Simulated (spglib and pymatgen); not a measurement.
# Y$_{2}$Ir$_{2}$O$_{7}$: one structure

A powder of Y2Ir2O7 is cubic.

Simulated powder pattern, Co Kα, λ = 1.79026 Å (kinematic, ideal powder, no thermal factors, no anomalous dispersion; the 18 strongest lines at most, above 1 %, up to 2θ = 90°):

```csv
2θ (°),I/Imax (%)
17.51,18
33.89,15
35.45,100
41.16,34
45.05,2.2
54.34,4.4
59.62,46
62.65,4.2
70.38,2.1
71.32,43
75.01,10
77.75,2.8
84.91,4.2
89.34,7.7
```

Question: What lattice and cell parameters give these lines?

Answer: With 1/d² = (h² + k² + l²)/a², the values of sin²θ stand in the ratios 3 : 11 : 12 : 16 : 19 : 27 : 32 : 35 : 43 : 44 : 48 : 51 : 59 : 64. Centring F, a = 10.186 Å, b = 10.186 Å, c = 10.186 Å, α = 90.00°, β = 90.00°, γ = 90.00°. Lines: 17.51° (111), 33.89° (311), 35.45° (222), 41.16° (400), 45.05° (331), 54.34° (333)+(511), 59.62° (440), 62.65° (531), 70.38° (533), 71.32° (622), 75.01° (444), 77.75° (551)+(711), 84.91° (731)+(553), 89.34° (800). The structure behind the pattern has space group Fd-3m, origin choice 1 (No. 227); the lines alone need not fix it.

The structure is the DFT-relaxed one (GGA, GGA+U or r2SCAN) of Materials Project entry mp-1191749. By spglib and pymatgen, symprec 0.01 Å.
